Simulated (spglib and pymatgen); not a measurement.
# Ba2PrBiO6: one structure

```yaml
crystal:
  lattice:
    - [5.41700, -3.13562, 0.00000]
    - [5.41700, 3.13562, 0.00000]
    - [-3.64160, 0.00000, 5.15402]
  atoms:
    - { symbol: Ba, position: [0.24842, 0.24842, 0.74174] }
    - { symbol: Ba, position: [0.75158, 0.75158, 0.25826] }
    - { symbol: Pr, position: [0.00000, 0.00000, 0.00000] }
    - { symbol: Bi, position: [0.50000, 0.50000, 0.50000] }
    - { symbol: O, position: [0.26264, 0.26264, 0.19316] }
    - { symbol: O, position: [0.73736, 0.73736, 0.80684] }
    - { symbol: O, position: [0.29811, 0.77781, 0.30137] }
    - { symbol: O, position: [0.70189, 0.22219, 0.69863] }
    - { symbol: O, position: [0.22219, 0.70189, 0.69863] }
    - { symbol: O, position: [0.77781, 0.29811, 0.30137] }
```

Problem. Give the reciprocal lattice vectors (with 2π) and the volume of the Brillouin zone.

Solution. rows in 1/Å:
```
 0.5800  -1.0019   0.4098
 0.5800   1.0019   0.4098
 0.0000   0.0000   1.2191
```

Zone volume 1.417 Å⁻³.

Problem. Reduce the Γ-centred 8×8×8 Monkhorst–Pack mesh by symmetry and time reversal: how many points are left?

Solution. 150 of 512.

Structure: Materials Project mp-1214573, relaxed with DFT. By spglib and pymatgen, symprec 0.01 Å.
